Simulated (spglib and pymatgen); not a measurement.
ErAl7Au3: one structure

A powder of ErAl₇Au₃ is trigonal.

Simulated powder pattern, Cu Kα1, λ = 1.54056 Å (kinematic, ideal powder, no thermal factors, no anomalous dispersion; the 18 strongest lines at most, above 1 %, up to 2θ = 90°):

```csv
2θ (°),I/Imax (%)
15.29,8.5
25.54,11
25.59,100
34.05,41
36.71,7.3
38.31,10
38.83,43
45.05,34
47.06,19
47.09,29
52.58,11
60.96,6.7
62.62,20
67.17,20
67.26,14
70.31,6.9
74.67,12
88.98,7.8
```

Problem. Assign Miller indices and find the cell.

Solution. Centring R, a = b = 8.027 Å, c = 20.907 Å, α = β = 90.00°, γ = 120.00°. Lines: 15.29° (0 1 -1 2), 25.54° (0006), 25.59° (1 1 -2 3), 34.05° (1 1 -2 6), 36.71° (0 1 -1 8), 38.31° (2 1 -3 4), 38.83° (3 0 -3 0), 45.05° (1 1 -2 9), 47.06° (0 3 -3 6)+(3 0 -3 6), 47.09° (2 2 -4 3), 52.58° (2 2 -4 6), 60.96° (2 2 -4 9), 62.62° (4 1 -5 3)+(1 4 -5 3), 67.17° (3 0 -3 12)+(0 3 -3 12), 67.26° (1 4 -5 6)+(4 1 -5 6), 70.31° (3 3 -6 0), 74.67° (4 1 -5 9)+(1 4 -5 9), 88.98° (2 5 -7 3)+(5 2 -7 3). The structure behind the pattern has space group R-3c, hexagonal axes (No. 167); the lines alone need not fix it.

Coordinates from mp-16624 of the Materials Project (computed, not measured). Worked out with spglib and pymatgen to 0.01 Å.
